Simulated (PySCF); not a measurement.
Gas-phase reaction: 4 GaH3 + Cl2 + 2 GaCl2 → 6 GaH2Cl

Method: PySCF energies plus ideal-gas RRHO corrections (1 bar). † marks an energy on the PBE0/def2-TZVP geometry and frequencies; other levels use their own. 6-31G* has spherical d functions here. Open shells (unrestricted): GaCl2 (multiplicity 2); the rest are closed-shell singlets. B3LYP is the form with VWN-RPA correlation. Ga: all electrons, no relativistic terms. GaH3, GaCl2, GaH2Cl: computed as isolated molecules; such fragments, hydroxides, amides, oligomers or adducts are transient or little studied in the gas.

BLYP/def2-TZVP† gives ΔH°(298 K) = -592 kJ.

Problem. What do LDA/def2-TZVP†, PBE0/def2-QZVP†, B3LYP/6-31G* give?

Solution. LDA/def2-TZVP†: -665 kJ; PBE0/def2-QZVP†: -643 kJ; B3LYP/6-31G*: -624 kJ. For scale, ΔH°(298 K) is -592 kJ at this level, -657 kJ at ωB97M-V/def2-TZVP†, and runs from -707 to -592 kJ over the 20 levels computed.
